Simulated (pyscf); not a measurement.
7 silicon, germanium or tin steps of one kind (substitution at C, radical): reaction energy in kcal/mol, from the separated reactants or the lowest minimum found. Optimised with ωB97X-D3(BJ)/def2-SVP in PySCF. Functionals in def2-TZVP; the last column is ωB97M-D3(BJ)/def2-TZVP. Rows were drawn at random from the steps of this kind and element class whose saddle was verified and whose references are stable.

| step | PBE | M06-2X | r²SCAN | ωB97M-D3(BJ) |
|---|---|---|---|---|
| `[CH3][CH2][SiH3]` + `[H]` [doublet] → `[CH3][CH3]` + `[SiH3]` [doublet] | -21.5 | -20.8 | -22.6 | -18.9 |
| `[CH3][SiH2][Cl]` + `[CH3]` [doublet] → `[CH3][CH3]` + `[SiH2][Cl]` [doublet] | -6.5 | -4.4 | -1.3 | -1.5 |
| `[CH3][GeH3]` + `[CH3]` [doublet] → `[CH3][CH3]` + `[GeH3]` [doublet] | … | -17.2 | -12.0 | -15.4 |
| `[SiH3][CH2][SiH3]` + `[H]` [doublet] -> `[SiH3]` [doublet] + `[CH3][SiH3]` | -19.1 | -17.7 | -19.9 | -16.2 |
| `[CH3][Cl]` + `[SiH3]` [doublet] -> `[CH3][SiH3]` + `[Cl]` [doublet] | … | -3.1 | -1.8 | -6.3 |
| `[CH3][SiH2][CH3]` + `[CH3]` [doublet] → `[CH3][CH3]` + `[CH3][SiH2]` [doublet] | -7.2 | -5.6 | -2.5 | -2.6 |
| `[CH3][GeH3]` + `[H]` [doublet] -> `[CH4]` + `[GeH3]` [doublet] | -28.8 | -30.7 | -30.3 | -29.7 |

**Question.** Some entries are withheld; supply them.

**Answer.** 
- `[CH3][GeH3]` + `[CH3]` [doublet] → `[CH3][CH3]` + `[GeH3]` [doublet], PBE: -16.0
- `[CH3][Cl]` + `[SiH3]` [doublet] -> `[CH3][SiH3]` + `[Cl]` [doublet], PBE: +0.4

Differences from the last column (kcal/mol): PBE: mean -1.2, median -2.7, mean size 3.3, lower in 5 of 7; M06-2X: mean -1.2, median -1.8, mean size 2.2, lower in 6 of 7; r²SCAN: mean 0.0, median 0.0, mean size 2.3, lower in 3 of 7. PBE is closest for row 3 (0.6 kcal/mol apart) and farthest for row 5 (6.7 kcal/mol). PBE, r²SCAN and M06-2X carry no added dispersion term. The last column is a level with limits of its own. Left out: the spin-orbit lowering of Cl. Elements up to Kr have no core potential and no relativistic terms here.
